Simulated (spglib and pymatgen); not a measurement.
Ta2Co in I4/mcm

Space group I4/mcm (No. 140); a = 6.0843 Å, b = 6.0843 Å, c = 4.9655 Å, α = 90.00°, β = 90.00°, γ = 90.00°

```json
[
 {"atom": "Ta", "site": "8h", "symmetry": "m.2m", "x": "0.1613", "y": "0.3387", "z": "0.0000"},
 {"atom": "Co", "site": "4a", "symmetry": "422", "x": "0.0000", "y": "0.0000", "z": "0.2500"}
]
```

The cell is strained by +2 % along [010]; perpendicular directions and fractional coordinates are kept.

Task: What space group results, and how do the sites split?

Result: Orthorhombic, point group mmm (order 8, from 16), Pearson symbol oI12. Sites in one of the equivalent settings:

Space group Ibam (No. 72); a = 6.084 Å, b = 6.206 Å, c = 4.966 Å, α = 90.00°, β = 90.00°, γ = 90.00°

| atom | site | symmetry | x | y | z |
|---|---|---|---|---|---|
| Ta | 8j | ..m | 0.1614 | 0.3386 | 0.0000 |
| Co | 4a | 222 | 0.0000 | 0.0000 | 0.2500 |

The structure is the DFT-relaxed one (GGA, GGA+U or r2SCAN) of Materials Project entry mp-574. Analysis: spglib and pymatgen, 0.01 Å.
